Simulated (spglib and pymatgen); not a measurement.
## LuCrO3 structure problem

Space group Pnma (No. 62); a = 5.485 Å, b = 7.457 Å, c = 5.135 Å, α = 90.00°, β = 90.00°, γ = 90.00°

```tsv
atom	site	symmetry	x	y	z
Lu	4c	.m.	0.0735	0.2500	0.9775
Cr	4b	-1	0.0000	0.0000	0.5000
O	4c	.m.	0.4533	0.2500	0.1235
O	8d	1	0.1935	0.5624	0.1875
```

Q: Treat the ions as point charges Lu +3, Cr +3, O -2: what are the Madelung potentials and the lattice sum per formula unit?

A: Ewald energy -172.05 eV per LuCrO3 (-16600 kJ/mol). Potentials: Lu (4c) -31.28 V, Cr (4b) -36.04 V, O (4c) 23.89 V, O (8d) 23.59 V (zero of potential: the cell average). This is the point-charge term alone, without repulsion, polarisation or covalency.

Coordinates from mp-755471 of the Materials Project (computed, not measured). Analysis: spglib and pymatgen, 0.01 Å.
